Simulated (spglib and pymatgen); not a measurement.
## La3Ni2B2N3 in I4/mmm

```cif
data_B4La6N6Ni4
_chemical_formula_sum 'La6 Ni4 B4 N6'
_space_group_name_H-M_alt 'I4/mmm'
_space_group_IT_number 139
_space_group_name_Hall '-I 4 2'
_cell_length_a 3.76714
_cell_length_b 3.76714
_cell_length_c 19.93192
_cell_angle_alpha 90.000
_cell_angle_beta 90.000
_cell_angle_gamma 90.000
loop_
_atom_site_label
_atom_site_type_symbol
_atom_site_symmetry_multiplicity
_atom_site_Wyckoff_symbol
_atom_site_fract_x
_atom_site_fract_y
_atom_site_fract_z
_atom_site_occupancy
La1 La 4 e 0.00000 0.00000 0.36963 1
La2 La 2 a 0.00000 0.00000 0.00000 1
Ni1 Ni 4 d 0.00000 0.50000 0.25000 1
B1 B 4 e 0.00000 0.00000 0.19988 1
N1 N 4 e 0.00000 0.00000 0.12727 1
N2 N 2 b 0.00000 0.00000 0.50000 1
```

### Question
Describe the stacking of atomic layers parallel to (101) and the surface mesh of an ideal cut.

### Answer
Surface mesh 3.767 Å × 10.316 Å, angle 100.5°, area 38.21 Å². The stacking repeats (up to a lateral shift) every 3.702 Å. Layers (atoms within 0.1 Å grouped), per mesh:

```
layer  height (Å)  atoms  gap to next (Å)
-----  ----------  -----  ---------------
1            0.00     La             0.44
2            0.44     Ni             0.19
3            0.63      B             0.27
4            0.90      N             0.47
5            1.37     La             0.47
6            1.84      N             0.27
7            2.11      B             0.19
8            2.29     Ni             0.44
9            2.74     La             0.48
10           3.22      N             0.48
```

Coordinates from mp-6114 of the Materials Project (computed, not measured). Analysis: spglib and pymatgen, 0.01 Å.
